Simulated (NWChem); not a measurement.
|  | SMILES | formula | geometry optimised at |
|---|---|---|---|
| A | [NH]=[Mo]([OH])(=[S])[Cl] | MoNH2SOCl | PBE0/def2-SVP |
| B | [SiH2](C)CF | C2H7FSi | PBE-D3(BJ)/def2-SVP |
| C | [Cl][Nb]([Cl])([Cl])([Cl])[Cl] | NbCl5 | PBE-D3(BJ)/def2-SVP |
| D | [NH2][Sn][OH] | SnNH3O, singlet | PBE0/def2-SVP |

### Question
Rank by dipole moment, lowest first, as NWChem gives it at PBE/def2-SVP; def2 core potentials past Kr. Flexible species stand in one conformer each, which need not be the lowest.

### Answer
C (0.00 D), B (1.24 D), D (2.42 D), A (3.41 D)
